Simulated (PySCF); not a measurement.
Gas-phase reaction: 6 SiH2Cl = 2 SiHCl3 + i-Si4H10

Computed with PySCF and rigid-rotor harmonic-oscillator thermochemistry at 1 bar. † marks an energy on the PBE0/def2-TZVP geometry and frequencies; other levels use their own. MP2 and CCSD(T) freeze the core. 6-31G* has spherical d functions here. Open shells (unrestricted): SiH2Cl (multiplicity 2); the rest are closed-shell singlets. B3LYP is the form with VWN-RPA correlation. SiH2Cl: computed as isolated molecules; such fragments, hydroxides, amides, oligomers or adducts are transient or little studied in the gas. MP2 isn't extrapolated to the basis-set limit; its ΔH°(298 K) is -974.0 kJ in def2-SVP and -1002.1 kJ in def2-TZVPP. CCSD(T) isn't extrapolated to the basis-set limit. The harmonic model lacks anharmonicity and excited electronic states, which grow with temperature; levels with a mode under 35 cm⁻¹ are left out. Internal rotation in i-Si4H10 is treated as a harmonic vibration of one conformer, which makes the entropy rough.

ΔH° and ΔS° at 298 K: B3LYP/6-31G* -902 kJ, -535 J/K; B3LYP/def2-TZVP† -900 kJ, -535 J/K; CCSD(T)/def2-SVP† -963 kJ, -535 J/K; M06-2X/def2-TZVP† -941 kJ, -535 J/K; MP2/def2-TZVPP† -1002 kJ, -535 J/K.

Problem. With the heat capacities included, give log10 K (1 bar) at 500, 600, 1000, 1400, 2000 K from B3LYP/6-31G*, B3LYP/def2-TZVP†, CCSD(T)/def2-SVP†, M06-2X/def2-TZVP†, MP2/def2-TZVPP†.

Solution. 
| T (K) | B3LYP/6-31G* | B3LYP/def2-TZVP† | CCSD(T)/def2-SVP† | M06-2X/def2-TZVP† | MP2/def2-TZVPP† |
|---|---|---|---|---|---|
| 500 | 66.4 | 66.2 | 72.8 | 70.5 | 76.9 |
| 600 | 50.8 | 50.7 | 56.2 | 54.2 | 59.6 |
| 1000 | 20.0 | 20.0 | 23.2 | 22.1 | 25.3 |
| 1400 | 7.1 | 7.1 | 9.4 | 8.6 | 10.9 |
| 2000 | -2.4 | -2.4 | -0.7 | -1.3 | 0.3 |
